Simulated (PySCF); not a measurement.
Homolysis of single bonds, series SiH2Cl-X. All species are isolated molecules in the gas phase. One relaxed conformer stands for each flexible species; it need not be the lowest. Strings in code marks are SMILES.

Calculation: PySCF with B3LYP-D3(BJ)/def2-TZVP. B3LYP has the VWN-RPA correlation part, as in Gaussian. 

```tsv
species	dipole moment (D)	highest occupied spin orbital (eV)
whole molecule (`[SiH3]Cl`)	1.32	–
radical fragment (`[Cl]`)	0.00	-9.27
radical fragment (`[SiH3]`)	0.08	-6.11
whole molecule (`O[SiH2]Cl` (H–O–Si–Cl torsion 60°))	–	–
whole molecule (`S[SiH2]Cl` (H–S–Si–Cl torsion 69°))	–	–
whole molecule (`[SiH2](Cl)C#C`)	1.61	–
```
